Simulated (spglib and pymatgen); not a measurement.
This cell was written in a non-standard basis with a shifted origin.

```
CELL_PARAMETERS angstrom
      4.80111    -4.46710    -4.89934
      6.18382    -6.29280     4.75666
     -4.14423    -1.24260     3.72573
ATOMIC_POSITIONS crystal
  La 0.18145 0.26869 0.35847
  La 0.07305 0.76869 0.75007
  Mn 0.38725 0.51529 0.57407
  Mn 0.37405 0.01529 0.06087
  O  0.65845 0.96669 0.04647
  O  0.61175 0.25259 0.87487
  O  0.12365 0.06449 0.13267
  O  0.74235 0.46579 0.71977
  O  0.09155 0.27579 0.68007
  O  0.14875 0.77579 0.23727
  O  0.11795 0.96579 0.59537
  O  0.64795 0.05139 0.55747
  O  0.04115 0.55139 0.45067
  O  0.67495 0.75259 0.43807
  O  0.20005 0.46669 0.08807
  O  0.53925 0.56449 0.04827
  Sr 0.59205 0.76549 0.78747
  Sr 0.66885 0.26549 0.36427
  Ta 0.88600 0.01454 0.07347
  Ta 0.87680 0.51454 0.56427
```

Question: Determine the space group and list the independent atoms.

Answer: Monoclinic, point group m, Pearson symbol mP20; the primitive cell holds 20 atoms. Sites, in one of the equivalent choices of origin:

Space group Pc (No. 7); a = 5.7096 Å, b = 5.8660 Å, c = 9.9239 Å, α = 90.00°, β = 125.02°, γ = 90.00°

| atom | site | symmetry | x | y | z |
|---|---|---|---|---|---|
| Sr | 2a | 1 | 0.4942 | 0.7116 | 0.2514 |
| La | 2a | 1 | 0.0158 | 0.1958 | 0.2546 |
| Ta | 2a | 1 | 0.7512 | 0.7454 | 0.0004 |
| Mn | 2a | 1 | 0.2526 | 0.2566 | 0.0012 |
| O | 2a | 1 | 0.9136 | 0.2184 | 0.7385 |
| O | 2a | 1 | 0.5028 | 0.0208 | 0.9526 |
| O | 2a | 1 | 0.0660 | 0.0534 | 0.5373 |
| O | 2a | 1 | 0.4125 | 0.4378 | 0.4517 |
| O | 2a | 1 | 0.9796 | 0.4578 | 0.0504 |
| O | 2a | 1 | 0.6114 | 0.2786 | 0.2617 |

The structure is the DFT-relaxed one (GGA, GGA+U or r2SCAN) of Materials Project entry mp-684742. Analysis: spglib and pymatgen, 0.01 Å.
